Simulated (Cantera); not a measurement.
Predominance diagram of Li at 1000 K against the partial pressures of O2 and F2 (log10, bar). Source: NASA polynomial tables (part measured, part estimated), evaluated in Cantera. Candidates: Li(l), LiF(s), Li2O(s). Only these pure phases compete in this equilibrium. Not in the tables: the peroxide.

Question: Which phase is stable at these pairs, and which metal-bearing vapour leads over it? (-23.6, -11.4); (-34.3, -19.6); (-4.3, -23.8); (-23.6, -3.1); (-40.7, -23.8); (-8.6, -19.6); (-17.1, -23.8)

Answer: 
```json
[
 {"log p(O2)": "-23.6", "log p(F2)": "-11.4", "phase": "LiF(s)", "chief vapour": "Li2F2", "log p (bar)": "-6.1"},
 {"log p(O2)": "-34.3", "log p(F2)": "-19.6", "phase": "LiF(s)", "chief vapour": "Li2F2", "log p (bar)": "-6.1"},
 {"log p(O2)": "-4.3", "log p(F2)": "-23.8", "phase": "LiF(s)", "chief vapour": "Li2F2", "log p (bar)": "-6.1"},
 {"log p(O2)": "-23.6", "log p(F2)": "-3.1", "phase": "LiF(s)", "chief vapour": "Li2F2", "log p (bar)": "-6.1"},
 {"log p(O2)": "-40.7", "log p(F2)": "-23.8", "phase": "LiF(s)", "chief vapour": "Li2F2", "log p (bar)": "-6.1"},
 {"log p(O2)": "-8.6", "log p(F2)": "-19.6", "phase": "LiF(s)", "chief vapour": "Li2F2", "log p (bar)": "-6.1"},
 {"log p(O2)": "-17.1", "log p(F2)": "-23.8", "phase": "LiF(s)", "chief vapour": "Li2F2", "log p (bar)": "-6.1"}
]
```
